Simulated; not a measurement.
The structure below was handed to an optimiser as a first guess. Al(Me)3(OH2) (intended: bonds 3 Al–C, 1 Al–O, 9 C–H, 2 H–O), torsions set: C2-Al1-C6-H7 = 120 deg, C2-Al1-C10-H11 = 90 deg.

```xyz
16

Al     0.1121    -0.1240    -0.1050
C      1.1053     1.3876    -0.9841
H      1.8306     1.0051    -1.7069
H      1.6895     1.9972    -0.2853
H      0.4716     2.0842    -1.5438
C      1.0949    -1.1151     1.3428
H      0.6051    -1.0851     2.3224
H      2.0912    -0.6948     1.5020
H      1.2518    -2.1728     1.1123
C     -1.3395    -1.0551    -1.1380
H     -0.9858    -1.9110    -1.7242
H     -1.8842    -0.4076    -1.8324
H     -2.0993    -1.4593    -0.4644
O     -1.1077     0.9324     1.0146
H     -2.0567     1.0041     0.8873
H     -0.7785     1.6143     1.6025
```
Charge 0, spin multiplicity 1.

Level of theory: PBE0/def2-TZVP, restricted.

After 17 energy evaluations the energy has fallen by 12.59 kJ/mol and the intended bonds are there. The end point (Cs): minimum. The set torsions now read 165, 80°.

Final geometry:
Distances (Å): Al1–C2 1.981, Al1–C6 1.969, Al1–C10 1.981, Al1–O14 2.060, C2–H3 1.096, C2–H4 1.097, C2–H5 1.097, C6–H7 1.095, C6–H8 1.095, C6–H9 1.096, C10–H11 1.096, C10–H12 1.097, C10–H13 1.097, O14–H15 0.964, O14–H16 0.964; angles (°): C2–Al1–C6 117.9, C2–Al1–C10 117.8, C2–Al1–O14 96.4, C6–Al1–C10 117.9, C6–Al1–O14 102.6, C10–Al1–O14 96.4, Al1–C2–H3 110.5, Al1–C2–H4 113.0, Al1–C2–H5 113.6, H3–C2–H4 105.7, H3–C2–H5 106.0, H4–C2–H5 107.6, Al1–C6–H7 112.5, Al1–C6–H8 112.5, Al1–C6–H9 111.1, H7–C6–H8 107.3, H7–C6–H9 106.6, H8–C6–H9 106.6, Al1–C10–H11 110.5, Al1–C10–H12 113.6, Al1–C10–H13 113.0, H11–C10–H12 106.0, H11–C10–H13 105.7, H12–C10–H13 107.6, Al1–O14–H15 110.1, Al1–O14–H16 110.2, H15–O14–H16 107.3.

Bonds are judged by distance (1.2 times the sum of covalent radii, 1.32 for bridging hydrogen, 1.5 where pieces are held stiffly; atoms across a flat four-ring of two O, N, S or halogen bridges, and doubly bridged s-block atoms, are not joined).
